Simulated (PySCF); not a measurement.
Constitutional and geometric isomers with formula C5H4. Gas-phase values, no solvent. Strings in code marks are SMILES.

Calculation: PBE0-D3(BJ)/def2-TZVP (PySCF). All candidates: neutral, multiplicity 1. 

The LUMO is -0.76 eV and the HOMO comes out as -7.04 eV. The dipole moment is 0.77 D.

Question: Which member has these values?
A) `C#CC=C=C`
B) `C#CC#CC`
C) `C#CC1=CC1`
D) `C=C=C=C=C`

Answer: A, `C#CC=C=C`. The others give `C#CC#CC`: -0.44 eV, -7.16 eV, 1.35 D; `C#CC1=CC1`: -1.13 eV, -6.98 eV, 0.35 D; `C=C=C=C=C`: -1.39 eV, -6.99 eV, 0.00 D
